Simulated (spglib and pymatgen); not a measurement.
Film: Hf6Ga2Fe, P-62m (No. 189), a = b = 7.8008 Å, c = 3.2923 Å, α = β = 90.00°, γ = 120.00°.

Substrate: TiO2, P4₂/mnm (No. 136), a = b = 4.5998 Å, c = 2.9592 Å, α = β = γ = 90.00°; face (110).

### Question
Find a small coincidence cell for low-index faces of Hf6Ga2Fe on TiO2 (110), and its misfit.

### Answer
One answer among several that fit: lattice matching after Zur and McGill, cells up to 250 Å², about 3 % in length and 1 % in angle, strain as put on the film; geometry alone, chemistry at the interface ignored.

```
film face  film meshes  substrate meshes  area (Å²)  side 1 (Å)  side 2 (Å)  angle (°)  strain 1 (%)  strain 2 (%)
---------  -----------  ----------------  ---------  ----------  ----------  ---------  ------------  ------------
(001)             none                 –          –           –           –          –             –             –
(100)                6                 8      154.0        6.51       23.67       90.0          -1.2          +1.2
(110)                4                 9      173.3        6.51       26.63       90.0          -1.2          -1.4
(101)             none                 –          –           –           –          –             –             –
```

TiO2: Structure: Materials Project mp-2657, relaxed with DFT.

Structure: Materials Project mp-1087487, relaxed with DFT. Worked out with spglib and pymatgen to 0.01 Å.
